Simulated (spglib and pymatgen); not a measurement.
Space group I-43d (No. 220); a = 10.268 Å, b = 10.268 Å, c = 10.268 Å, α = 90.00°, β = 90.00°, γ = 90.00°

```csv
atom,site,symmetry,x,y,z
Si,12a,-4..,0.0000,0.2500,0.3750
Bi,16c,.3.,0.0817,0.0817,0.0817
O,48e,1,0.1312,0.2882,0.0601
```

Primitive lattice vectors (Å):
```
-5.1339   5.1339   5.1339
 5.1339  -5.1339   5.1339
 5.1339   5.1339  -5.1339
```

Compute the reciprocal basis b1, b2, b3 (a_i·b_j = 2π δ_ij).

rows in 1/Å:
```
0.0000  0.6119  0.6119
0.6119  0.0000  0.6119
0.6119  0.6119  0.0000
```

Zone volume 0.4583 Å⁻³.

How many irreducible k-points remain of a Γ-centred 3×3×3 mesh, with time reversal?

4 of 27.

Structure: Materials Project mp-23331, relaxed with DFT. By spglib and pymatgen, symprec 0.01 Å.
